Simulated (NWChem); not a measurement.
System: C2H4ClFSi; SMILES C=C(Cl)[SiH2]F

```xyz
9

C     -1.7797     0.3415     0.0000
C     -0.4480     0.4141     0.0000
Cl     0.3887     1.9469     0.0000
Si     0.7204    -1.0454     0.0000
F     -0.1970    -2.3897     0.0000
H     -2.2584    -0.6420     0.0000
H     -2.4166     1.2310     0.0000
H      1.5604    -1.0383    -1.2265
H      1.5604    -1.0383     1.2265
```
Atoms are numbered in this order, from 1.

Program: NWChem. Medium grid unless said otherwise, to which SCAN and Minnesota functionals are sensitive. All runs use the structure optimised with PBE0/def2-SVP. Hybrids' shares of exact exchange are those that their runs print; pure functionals count as 0. The functionals differ in more than this share.

```csv
row,share of exact exchange,orbital gap (eV)
PBE/def2-TZVP,0.00,4.76
r2SCAN/def2-TZVP,0.00,5.15
TPSSh/def2-TZVP,0.10,5.79
B3LYP/def2-TZVP,0.20,withheld
PBE0/def2-TZVP,0.25,6.88
M06-2X/def2-TZVP,0.54,9.00
```

### Question
Fit a straight line of the last column on the one before it, predict the withheld value, and compare with the run.

### Answer

1. Means of the 5 shown rows: x = 0.178, y = 6.316. Slope Σ(x − x̄)(y − ȳ)/Σ(x − x̄)² = 1.538/0.2057 = 7.476; intercept 4.985.
2. The shown rows scatter about the line by 0.128 (root mean square); the largest residual is -0.23, at PBE/def2-TZVP.
3. At x = 0.20 (B3LYP/def2-TZVP; inside the shown range) the line gives 6.48.
4. The run gives 6.43, -0.05 from the line, 0.4 times the scatter.
